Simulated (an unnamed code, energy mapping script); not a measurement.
**MnCuSe2: exchange couplings from total energies**

Wanted: the magnetic order of MnCuSe2, its couplings and an estimate of its ordering temperature, by PBE+U (6/4 eV).

Calculated with the unnamed code; PBE with U = 6 eV on Cu d and U = 4 eV on Mn d, ortho-atomic projectors; plane waves, U on orthogonalised atomic orbitals unless named otherwise, collinear spin, no spin–orbit coupling.

### 1. The structure

Symmetry: R-3m, No. 166, trigonal system. Conventional cell: a = 3.874 Å, b = 3.874 Å, c = 22.156 Å, α = 90.00°, β = 90.00°, γ = 120.00°. Nearest to Mn lie 6 Se at 2.64 Å. Nearest to Cu lie 2 Se at 2.29 Å. Se has 1 Cu at 2.29 Å and 3 Mn at 2.64 Å nearest. invented: FeAgO2 (R-3m) with Se for O, Mn for Fe, Cu for Ag. Farther neighbours and most contacts between anions are not listed.

As a file:

```cif
data_structure
_symmetry_space_group_name_H-M 'P 1'
_symmetry_Int_Tables_number 1
_cell_length_a 7.7165
_cell_length_b 7.7165
_cell_length_c 7.7165
_cell_angle_alpha 29.074
_cell_angle_beta 29.074
_cell_angle_gamma 29.074
_cell_volume 95.98
loop_
_atom_site_label
_atom_site_type_symbol
_atom_site_fract_x
_atom_site_fract_y
_atom_site_fract_z
_atom_site_occupancy
Mn1 Mn 0.50000 0.50000 0.50000 1
Cu2 Cu 0.00000 0.00000 0.00000 1
Se3 Se 0.10317 0.10317 0.10317 1
Se4 Se 0.89683 0.89683 0.89683 1
```

This cell was built for the study (invented: FeAgO2 (R-3m) with Se for O, Mn for Fe, Cu for Ag), not taken from an experiment; the compound need not form in this structure.

The cell was relaxed beforehand in the unnamed code under PBE with U = 4.8 eV on Cu d and U = 3.2 eV on Mn d, ortho-atomic projectors, from parallel moments.

The U corrects the self-interaction that lets semilocal functionals spread d and f electrons too far. Its value here is typed, not computed.

### 2. Probe run

One run in the crystal's own cell, under PBE with U = 5.7 eV on Cu d and U = 3.8 eV on Mn d, ortho-atomic projectors, shows which elements keep a moment. Transition or f elements with 0.3 μB or more enter the spin model; moments induced on other atoms do not.

Contents of input.yaml:

```yaml
crystal:
  lattice:
    - [1.93687864, 1.118257221, 7.385246061]
    - [-1.93687864, 1.118257221, 7.385246061]
    - [0.0, -2.236514991, 7.385245978]
  atoms:
    - { symbol: Mn, position: [0.5, 0.5, 0.5], spin: 4.5 }
    - { symbol: Cu, position: [0.0, 0.0, 0.0], spin: 1.0 }
    - { symbol: Se, position: [0.103174, 0.103174, 0.103174] }
    - { symbol: Se, position: [0.896826, 0.896826, 0.896826] }
magnetization:
  spin_polarized: true
kpoints:
  mp_grid: { grid: [8, 8, 8] }
hamiltonian:
  xc: pbe
  hubbard:
    sites:
      - { species: Cu, l: d, u_eff: 5.7 }
      - { species: Mn, l: d, u_eff: 3.8 }
    projectors: ortho-atomic
scf:
  occupations: { method: fermi_dirac, width: 0.05 }
output:
  eigenvalues: true
```

The run is started by

```bash
$ dft run input.yaml --threads 4 --pin off --max-ram 8192MiB --backend cpu --events-out ev --progress --plain --runs-dir out
```

Numbers of over 12 decimals in the logs are rounded to 6 here.

Output:

```text
basis.fft_grid_basis auto: the FFT boxes are laid along the combinations [[1, 0, -1], [0, 1, -1], [0, 0, 1]] of the cell's own vectors, 3.874, 3.874 and 7.716 Å long. The dense box has 27×27×54 points. Along the cell's own vectors, as sized, it would have 54×54×54, 4.00 times as many. Of the 12 symmetry operations that the crystal satisfies within crystal.symmetry.tolerance (time reversal apart; of a slab, those that [...]
Engine: dft, aarch64-unknown-linux-gnu
Pseudopotentials: kind: paw
Pseudopotential: Mn, paw, valence charge 15, recommended cutoff 420 eV (normal), Mn.paw
Pseudopotential: Cu, paw, valence charge 19, recommended cutoff 420 eV (normal), Cu.paw
Pseudopotential: Se, paw, valence charge 16, recommended cutoff 420 eV (normal), Se.paw
Functional definition: PBE
  parameter kappa = 0.804
  parameter beta = 0.066725
  exchange = pbe_x(kappa = kappa, mu = beta*pi^2/3)
  correlation = pbe_c(beta = beta)
Crystal: 4 atoms, lattice volume = 95.976 Å³
Basis set: ecut = 420 eV, 1903 PW (Γ), FFT grids on a1−a3, a2−a3, a3
Bands: 43, of which v1, the nominal top of the filled ones, is band 33 counted from 1 (32 counted from 0)
Symmetry: 12 space group operations
Space group: R-3m (ITA 166), of the structure as read, at distance tolerance 4.6e-5 Å
Magnetic group: BNS 166.97 (UNI 1327), of the structure as read, at distance tolerance 4.6e-5 Å
k-points: 65 of 512
Non-local potential: Mn, projectors of the file, l = 0: 3, l = 1: 2, l = 2: 3, l = 3: 1
Non-local potential: Cu, projectors of the file, l = 0: 3, l = 1: 2, l = 2: 3, l = 3: 1
Non-local potential: Se, projectors of the file, l = 0: 2, l = 1: 2, l = 2: 3, l = 3: 1
PAW form: soft (Blöchl's): semilocal exchange-correlation on the pseudo side does not see the compensation charge
PAW one-centre angular grid: Mn, 590 points (default); XC on 64 Gauss nodes
PAW one-centre angular grid: Cu, 590 points (default); XC on 64 Gauss nodes
PAW one-centre angular grid: Se, 590 points (default); XC on 64 Gauss nodes
Initial density: superposition of atomic densities (chi_scale 0.1, normalization cell, long waves kept (reshape's long-wave potential 0.16 eV rms))
Starting moments: Σ|m| = 5.5 μB on 2 of 4 sites
Initial wavefunctions: pseudopotential atomic-orbital guess
Functional: x = pbe(κ = 0.804, μ = 0.219515), c = pbe(β = 0.066725)
SCF iter   1: F=—  HF=-21467.108174 eV  |F-HF|=—  |Δ(HF+E_count)|=         —  Δρ=2.79e-1 (↑8.76e-2 ↓2.79e-1)  dr2=1.65e2  dr2_m=1.18e1  M=1.595 μB ∫|m|=1.901 μB  β_m=0.30  ethr=3.10e-3  ⟨swp⟩=6.2  Hψ=19942  notcnv=0  defer=16
preconditioner: auto → Kerker (q_TF=auto, 2.563 Å⁻¹)  [metal: Δε(μ)=0.005 eV  Ē_g=9.574 eV  σ=0.050 eV  W_gap=0.02  n_scr=30 (ndim 8)  ℏωp=20.8 eV  f_vac=0.133  D(μ)=4.17/eV (n_scr^D=36)]
[...]
SCF iter  13: F=—  HF=-21461.373453 eV  |F-HF|=—  |Δ(HF+E_count)|=   2.74e-5  Δρ=1.60e-4 (↑1.05e-4 ↓1.60e-4)  dr2=1.89e-4  dr2_m=4.27e-6  M=4.005 μB ∫|m|=5.160 μB  β_m=0.93  ethr=9.07e-7  ⟨swp⟩=2.1  Hψ=6096  notcnv=0  defer=455
SCF iter  14: F=—  HF=-21461.373445 eV  |F-HF|=—  |Δ(HF+E_count)|=   7.61e-6  Δρ=4.03e-5 (↑4.03e-5 ↓2.39e-5)  dr2=1.02e-5  dr2_m=1.77e-7  M=4.005 μB ∫|m|=5.157 μB  β_m=0.81  ethr=2.87e-7  ⟨swp⟩=2.5  Hψ=8567  notcnv=0  defer=455
SCF iter  15: F=—  HF=-21461.373440 eV  |F-HF|=—  |Δ(HF+E_count)|=   5.08e-6  Δρ=1.58e-5 (↑1.53e-5 ↓1.58e-5)  dr2=1.38e-6  dr2_m=1.22e-8  M=4.005 μB ∫|m|=5.157 μB  β_m=0.84  ethr=1.55e-8  ⟨swp⟩=2.0  Hψ=8576  notcnv=0  defer=455
SCF iter  16: F=—  HF=-21461.373441 eV  |F-HF|=—  |Δ(HF+E_count)|=   7.28e-7  Δρ=9.91e-6 (↑8.26e-6 ↓9.91e-6)  dr2=2.93e-7  dr2_m=4.23e-9  M=4.005 μB ∫|m|=5.157 μB  β_m=0.92  ethr=2.10e-9  ⟨swp⟩=2.0  Hψ=8577  notcnv=0  defer=455
SCF iter  17: F=-21461.373441 eV  HF=-21461.373441 eV  |F-HF|=7.56e-9  |Δ(HF+E_count)|=   2.16e-7  Δρ=3.03e-6 (↑3.03e-6 ↓2.95e-6)  dr2=5.18e-8  dr2_m=4.19e-10  M=4.005 μB ∫|m|=5.157 μB  ethr=1.52e-10  ⟨swp⟩=9.6  Hψ=20989  notcnv=0
SCF 1 converged in 17 iterations: F = -21461.373441 eV  dr2 = 5.18e-8
[...]
SCF converged after 17 iterations
Magnetization: 4.0050 μB (35.0025 up, 30.9975 down)
Absolute magnetization: 5.1359 μB (∫|ρ↑−ρ↓|, with the PAW one-centre terms)
Spin contamination: 0.5081 ħ² per cell (⟨S²⟩ above its minimum at these occupations)
Per-site moments (μB) at R_I (Å): [(4.261708, 1.089881), (-0.018514, 0.942932), (-0.150791, 0.942932), (-0.150791, 0.942932)]
Free energy (F): -21461.373441 eV
Harris-Foulkes:  -21461.373441 eV  (|F-HF|=7.56e-9)
Internal energy: -21461.361436 eV  (E = F + TS)
E sigma→0 (E₀):  -21461.367439 eV
Entropy (-TS):   -0.012005 eV (-3.001 meV/atom)
Fermi energy:    7.120319 eV
--- Per-component energies (eV) ---
  E_band       = -1681.481459
  E_kinetic    = 834.738589
  E_local      = -13249.145093  (includes V_loc(G=0)·N_el)
  E_nonlocal   = -537.754216
  E_hartree    = 6049.067368
  E_xc         = -406.057226
  E_vxc        = -449.783688  (∫ρ·V_xc dr)
  E_hubbard    = 1.252628  (on-site DFT+U / exact-exchange correction)
  E_vhub       = -35.760370  (the Hubbard potential's part of the band-sum identity)
  E_paw        = -6802.631239  (= ΣΔE_a)
  E_vpaw       = -341.927126  (= ΣTr[D̂ρ^β])
  E_aug_tail   = -0.000900  (compensation charges beyond the density's cutoff)
  E_ewald      = -7350.831348
  E_smearing   = -0.012005  (= −TS)
  E_closure    = 0.000000  (closes the sum)
  Σ components = -21461.373441   (vs F -21461.373441, Δ=0.00e0)
--- Band table (eV; the first three rows and the last of 130) ---
  k-point 0 ↑: bands = [... 29 lower, 3.6762, 4.1127, 5.8234, 6.9761, 6.9761, 8.1325, 8.1325, 9.1052, ... 6 higher]
  k-point 1 ↑: bands = [... 29 lower, 3.6997, 4.2120, 5.8388, 6.2190, 6.8204, 7.4574, 8.0056, 9.6649, ... 6 higher]
  k-point 2 ↑: bands = [... 29 lower, 3.7580, 4.4730, 4.7745, 6.0347, 6.4121, 6.5988, 7.7934, 10.2560, ... 6 higher]
  k-point 64 ↓: bands = [... 29 lower, 7.0752, 7.0752, 9.8795, 9.8795, 10.1881, 10.7957, 10.7957, 11.3772, ... 6 higher]
Occupation matrices written to <dir>
```

Run time: 14 s. Hardware: 4 threads of Arm Neoverse V1, shared host; peak memory 0.76 GiB; 52 s of CPU time.

Spin moment in the sphere by atom:

| atom | spin moment in the sphere (μB) |
| --- | --- |
| Mn1 | 4.26 |
| Cu2 | -0.02 |
| Se3 | -0.15 |
| Se4 | -0.15 |

The run ends ferromagnetic; Mn carries the moments.

### 3. Seed run in the crystal's own cell

A corrected shell can settle in several orbital fillings. One parallel run, with an occupation width a fifth wider than the orders use, therefore is to supply the occupation matrices. All orders start from them.

Contents of input.yaml:

```yaml
crystal:
  lattice:
    - [1.93687864, 1.118257221, 7.385246061]
    - [-1.93687864, 1.118257221, 7.385246061]
    - [0.0, -2.236514991, 7.385245978]
  atoms:
    - { symbol: Mn, position: [0.5, 0.5, 0.5], spin: 4.5 }
    - { symbol: Cu, position: [0.0, 0.0, 0.0] }
    - { symbol: Se, position: [0.103174, 0.103174, 0.103174] }
    - { symbol: Se, position: [0.896826, 0.896826, 0.896826] }
magnetization:
  spin_polarized: true
kpoints:
  mp_grid: { grid: [8, 8, 8] }
hamiltonian:
  xc: pbe
  hubbard:
    sites:
      - { species: Cu, l: d, u_eff: 6.0 }
      - { species: Mn, l: d, u_eff: 4.0 }
    projectors: ortho-atomic
scf:
  occupations: { method: fermi_dirac, width: 0.06 }
output:
  eigenvalues: true
```

Output:

```text
[...]
Crystal: 4 atoms, lattice volume = 95.976 Å³
Basis set: ecut = 420 eV, 1903 PW (Γ), FFT grids on a1−a3, a2−a3, a3
Bands: 43, of which v1, the nominal top of the filled ones, is band 33 counted from 1 (32 counted from 0)
Symmetry: 12 space group operations
[...]
k-points: 65 of 512
[...]
Starting moments: Σ|m| = 4.5 μB on 1 of 4 sites
[...]
SCF iter   1: F=—  HF=-21466.733487 eV  |F-HF|=—  |Δ(HF+E_count)|=         —  Δρ=2.57e-1 (↑6.55e-2 ↓2.57e-1)  dr2=1.36e2  dr2_m=9.25e0  M=1.236 μB ∫|m|=1.705 μB  β_m=0.30  ethr=3.10e-3  ⟨swp⟩=6.2  Hψ=19925  notcnv=0  defer=12
[...]
SCF iter  16: F=-21461.310968 eV  HF=-21461.310968 eV  |F-HF|=2.14e-8  |Δ(HF+E_count)|=   4.16e-8  Δρ=1.78e-6 (↑1.72e-6 ↓1.78e-6)  dr2=1.67e-8  dr2_m=2.09e-10  M=4.007 μB ∫|m|=5.183 μB  ethr=1.45e-10  ⟨swp⟩=1.0  Hψ=12828  notcnv=0
SCF 1 converged in 16 iterations: F = -21461.310968 eV  dr2 = 1.67e-8
[...]
SCF converged after 16 iterations
an eigenvalue changed by more than its tolerance at an iteration that met the thresholds in force, so the SCF went on 1 time: the last check found none over its tolerance
Magnetization: 4.0069 μB (35.0034 up, 30.9966 down)
Absolute magnetization: 5.1611 μB (∫|ρ↑−ρ↓|, with the PAW one-centre terms)
[...]
Per-site moments (μB) at R_I (Å): [(4.276620, 1.089881), (-0.017888, 0.942932), (-0.154440, 0.942932), (-0.154440, 0.942932)]
Free energy (F): -21461.310968 eV
[...]
Internal energy: -21461.294096 eV  (E = F + TS)
E sigma→0 (E₀):  -21461.302532 eV
Entropy (-TS):   -0.016872 eV (-4.218 meV/atom)
Fermi energy:    7.110307 eV
[...]
--- Band table (eV; the first three rows and the last of 130) ---
  k-point 0 ↑: bands = [... 29 lower, 3.5521, 4.0502, 5.8284, 6.9789, 6.9789, 8.1171, 8.1171, 9.1023, ... 6 higher]
  k-point 1 ↑: bands = [... 29 lower, 3.5757, 4.1503, 5.8398, 6.2189, 6.8199, 7.4403, 7.9919, 9.6641, ... 6 higher]
  k-point 2 ↑: bands = [... 29 lower, 3.6343, 4.4106, 4.7620, 6.0310, 6.4055, 6.5791, 7.7821, 10.2565, ... 6 higher]
  k-point 64 ↓: bands = [... 29 lower, 7.0666, 7.0666, 9.9621, 9.9621, 10.2630, 10.8561, 10.8561, 11.3764, ... 6 higher]
Occupation matrices written to <dir>
```

The job ended after 15 s (4 threads; peak memory 0.76 GiB).

Read from the output:

```yaml
final_state: ferromagnetic
electrons_in_the_corrected_shells: 5.311, 9.885 e
largest_moment: 4.277 μB
```

### 4. Parallel start in cell A (8 atoms)

Each cell gets its own parallel run on the same mesh, so that most of the mesh error cancels in the differences.

Contents of input.yaml:

```yaml
crystal:
  lattice:
    - [-3.87375728, 0.0, 0.0]
    - [0.0, 6.709544424, 1.66e-07]
    - [1.93687864, -1.118257221, -7.385246061]
  atoms:
    - { symbol: Mn, position: [0.25, 0.75, 0.5], spin: 4.5 }
    - { symbol: Mn, position: [0.75, 0.25, 0.5], spin: 4.5 }
    - { symbol: Cu, position: [0.0, 0.0, 0.0] }
    - { symbol: Cu, position: [0.5, 0.5, 0.0] }
    - { symbol: Se, position: [0.845239, 0.948413, 0.690478] }
    - { symbol: Se, position: [0.345239, 0.448413, 0.690478] }
    - { symbol: Se, position: [0.654761, 0.551587, 0.309522] }
    - { symbol: Se, position: [0.154761, 0.051587, 0.309522] }
magnetization:
  spin_polarized: true
kpoints:
  mp_grid: { grid: [7, 4, 7] }
hamiltonian:
  xc: pbe
  hubbard:
    sites:
      - { species: Cu, l: d, u_eff: 6.0 }
      - { species: Mn, l: d, u_eff: 4.0 }
      - { site: 0, l: d, u_eff: 4.0, starting_ns: [{ spin: up, occupation_matrix: mn1_major }, { spin: down, occupation_matrix: mn1_minor }] }
      - { site: 1, l: d, u_eff: 4.0, starting_ns: [{ spin: up, occupation_matrix: mn1_major }, { spin: down, occupation_matrix: mn1_minor }] }
      - { site: 2, l: d, u_eff: 6.0, starting_ns: [{ spin: up, occupation_matrix: cu2_major }, { spin: down, occupation_matrix: cu2_minor }] }
      - { site: 3, l: d, u_eff: 6.0, starting_ns: [{ spin: up, occupation_matrix: cu2_major }, { spin: down, occupation_matrix: cu2_minor }] }
    projectors: ortho-atomic
    occupation_matrices:
      mn1_major:
        matrix:
          - [0.997, 0.0, 0.0, 0.0, 0.0]
          - [0.0, 0.963, 0.0, 0.0, -0.022]
          - [0.0, 0.0, 0.963, -0.022, 0.0]
          - [0.0, 0.0, -0.022, 0.981, 0.0]
          - [0.0, -0.022, 0.0, 0.0, 0.981]
      mn1_minor:
        matrix:
          - [0.021, 0.0, 0.0, 0.0, 0.0]
          - [0.0, 0.126, 0.0, 0.0, 0.067]
          - [0.0, 0.0, 0.126, 0.067, 0.0]
          - [0.0, 0.0, 0.067, 0.077, 0.0]
          - [0.0, 0.067, 0.0, 0.0, 0.077]
      cu2_major:
        matrix:
          - [0.967, 0.0, 0.0, 0.0, 0.0]
          - [0.0, 0.994, 0.0, 0.0, 0.0]
          - [0.0, 0.0, 0.994, 0.0, 0.0]
          - [0.0, 0.0, 0.0, 0.999, 0.0]
          - [0.0, 0.0, 0.0, 0.0, 0.999]
      cu2_minor:
        matrix:
          - [0.966, 0.0, 0.0, 0.0, 0.0]
          - [0.0, 0.984, 0.0, 0.0, 0.0]
          - [0.0, 0.0, 0.984, 0.0, 0.0]
          - [0.0, 0.0, 0.0, 0.999, 0.0]
          - [0.0, 0.0, 0.0, 0.0, 0.999]
scf:
  occupations: { method: fermi_dirac, width: 0.05 }
output:
  eigenvalues: true
  write_density: true
  write_potential: true
  elf: true
  volumetric_format: npy
```

Output:

```text
[...]
Crystal: 8 atoms, lattice volume = 191.951 Å³
Basis set: ecut = 420 eV, 3761 PW (Γ)
Bands: 85, of which v1, the nominal top of the filled ones, is band 66 counted from 1 (65 counted from 0)
Symmetry: 8 space group operations
[...]
k-points: 60 of 196
[...]
Starting moments: Σ|m| = 9 μB on 2 of 8 sites
[...]
SCF iter   1: F=—  HF=-42934.314178 eV  |F-HF|=—  |Δ(HF+E_count)|=         —  Δρ=2.63e-1 (↑6.57e-2 ↓2.63e-1)  dr2=2.84e2  dr2_m=1.95e1  M=2.582 μB ∫|m|=3.069 μB  β_m=0.30  ethr=3.10e-3  ⟨swp⟩=5.5  Hψ=34738  notcnv=0  defer=179
[...]
SCF iter  16: F=-42922.618125 eV  HF=-42922.618125 eV  |F-HF|=3.75e-8  |Δ(HF+E_count)|=   2.11e-7  Δρ=2.10e-6 (↑2.10e-6 ↓1.81e-6)  dr2=2.78e-8  dr2_m=5.30e-10  M=8.016 μB ∫|m|=10.371 μB  ethr=7.58e-11  ⟨swp⟩=10.2  Hψ=40460  notcnv=0
SCF 1 converged in 16 iterations: F = -42922.618125 eV  dr2 = 2.78e-8
[...]
SCF converged after 16 iterations
Magnetization: 8.0156 μB (70.0078 up, 61.9922 down)
Absolute magnetization: 10.3264 μB (∫|ρ↑−ρ↓|, with the PAW one-centre terms)
[...]
Per-site moments (μB) at R_I (Å): [(4.277298, 1.089881), (4.277298, 1.089881), (-0.019136, 0.942932), (-0.019136, 0.942932), (-0.154590, 0.942932), (-0.154590, 0.942932), (-0.154590, 0.942932), (-0.154590, 0.942932)]
Free energy (F): -42922.618125 eV
[...]
Internal energy: -42922.596014 eV  (E = F + TS)
E sigma→0 (E₀):  -42922.607069 eV
Entropy (-TS):   -0.022111 eV (-2.764 meV/atom)
Fermi energy:    7.091138 eV
[...]
--- Specified on-site occupations, and those of the state reported ---
  electrons in the specified blocks: 30.3940 specified, 30.3905 found
  site 2 (l=d) ↑: largest change of an orbital's occupation 0.0112; electrons 4.9530 specified, 4.9302 found; spectral distance 0.0157
[...]
site 3 (l=d) ↓: largest change of an orbital's occupation 0.0104; electrons 4.9320 specified, 4.9540 found; spectral distance 0.0147
[...]
--- Band table (eV; the first three rows and the last of 120) ---
  k-point 0 ↑: bands = [... 62 lower, 4.5371, 5.5369, 5.7871, 5.8278, 6.7649, 6.9778, 6.9788, 7.5894, ... 15 higher]
  k-point 1 ↑: bands = [... 62 lower, 4.4139, 5.4781, 5.5193, 5.7136, 6.7173, 7.0258, 7.0268, 7.6789, ... 15 higher]
  k-point 2 ↑: bands = [... 62 lower, 4.1060, 4.9142, 5.3138, 5.5624, 6.5576, 7.1518, 7.1527, 7.8669, ... 15 higher]
  k-point 59 ↓: bands = [... 62 lower, 9.6377, 9.6380, 10.0035, 10.1031, 10.3769, 10.4208, 10.5758, 10.6135, ... 15 higher]
Occupation matrices written to <dir>
```

Run time: 62 s. Hardware: 4 threads; peak memory 1.8 GiB; 4 min of CPU time.

Spin moment in the sphere by atom:

| atom | spin moment in the sphere (μB) |
| --- | --- |
| Mn1 | 4.28 |
| Mn2 | 4.28 |
| Cu3 | -0.02 |
| Cu4 | -0.02 |
| Se5 | -0.15 |
| Se6 | -0.15 |
| Se7 | -0.15 |
| Se8 | -0.15 |

The run ends ferromagnetic.

Spin density in the ab plane at fractional z = 0.000, with atoms of Cu within 0.2 Å of it.

Ten even steps from '0' (-0.13 e/Å³) to '9' (0.00 e/Å³), each cell a mean:
```
47999999999996
89999999999999
99999999999999
99999999999999
99999999999999
99999999999999
99999999999999
99999999999999
99999999999999
99999999999999
99999975899999
99999840599999
99999964799999
99999998999999
99999999999999
99999999999999
99999999999999
99999999999999
99999999999999
99999999999999
99999999999999
99999999999999
58999999999997
05999999999984
```
Columns run along a (3.9 Å), rows up along b (6.7 Å). Atoms in or near the plane, at fractional coordinates: Cu at (0.00, 0.00), Cu at (0.50, 0.50).

ELF in the ab plane at fractional z = 0.000, with atoms of Cu within 0.2 Å of it. It is the smooth field of the valence electrons, not physical close to the nuclei.

Ten even steps from '_' (0.02) to '@' (0.88), each cell a mean:
```
%%++::......______....::--**
==--::....________......::--
::::......__________......::
........______________......
......__________________....
____________________________
____________......__________
________..............______
______..................____
____......::::--::::....____
____....::--++##==::......__
____....::==%%@@##--::....__
____....::--**%%++::......__
____......::--==--::....____
______......::::::......____
________..............______
__________..........________
____________________________
....______________________..
........______________......
..........__________........
--::::....________......::::
##==::......______....::--++
@@##--::....______....::==%%
```
Columns run along a (3.9 Å), rows up along b (6.7 Å). Atoms in or near the plane, at fractional coordinates: Cu at (0.00, 0.00), Cu at (0.50, 0.50).

(Continued in part 2 of 2.)

[Logs and program files are shortened in this print: banners, set-up blocks, solver, clock and traceback lines can be left out without a mark of their own.]

[Logs are printed without paths, hosts, clocks, repeated set-up lines and the standing remarks that a program may print on its own settings, such as how far it seeks lower states.]

[Hosts, paths, dates, database ids (printed as entryN), source tags and the programs' standing remarks are cut or masked in the printed files.]

[Where a cell is said to come from a database of computed structures, the database is the Materials Project.]
